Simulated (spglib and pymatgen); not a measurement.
An unreduced description of a crystal follows.

```xyz
24
Lattice="-2.8121 -5.4754 0.0000 2.8121 -5.4754 0.0000 -2.8121 -5.4754 12.2854" Properties=species:S:1:pos:R:3 pbc="T T T"
Cr    -3.5605    -9.2833    11.3356
Cr    -0.7484    -3.6895     5.1929
Cr    -0.7484    -9.1649     3.0936
Cr    -0.7484    -9.2833     9.2363
N     -2.1544    -8.9143    10.2860
N     -0.7484    -4.7296     6.6145
N     -0.7484    -7.4554     2.6906
N     -0.7484    -2.7679     0.4718
N     -0.7484   -10.2050     1.6720
N     -2.1544   -14.3897    10.2860
N     -2.1544    -9.5339     4.1433
N     -3.5605    -7.4554     5.5959
N     -3.5605   -10.9928    11.7386
N     -0.7484    -8.2432     7.8148
N      0.6577    -9.5339     4.1433
N     -0.7484   -10.9928     8.8333
Sr    -0.7484   -11.3458    11.5957
Sr    -3.5605   -11.3458     8.9762
Sr    -0.7484    -8.0357     0.1166
Sr    -0.7484    -4.9371     2.0272
Sr    -0.7484    -7.1024     5.4530
Sr    -0.7484    -1.6270     2.8335
Sr    -0.7484   -10.4125     6.2593
Sr    -3.5605    -8.0357     8.1699
```

Task: Reduce this cell to its standard setting and name the space group.

Result: Orthorhombic, point group mmm, Pearson symbol oS48; the primitive cell holds 24 atoms. Sites, in one of the equivalent choices of origin:

Space group Cmce (No. 64); a = 5.624 Å, b = 10.951 Å, c = 12.285 Å, α = β = γ = 90.00°

```tsv
atom	site	symmetry	x	y	z
Sr	8f	m..	0.0000	0.0562	0.1434
Sr	8f	m..	0.0000	0.3585	0.0778
Cr	8f	m..	0.0000	0.2446	0.3354
N	8f	m..	0.0000	0.3396	0.4512
N	8f	m..	0.0000	0.0885	0.3682
N	8e	.2.	0.2500	0.2783	0.2500
```

Coordinates from mp-1029923 of the Materials Project (computed, not measured). By spglib and pymatgen, symprec 0.01 Å.
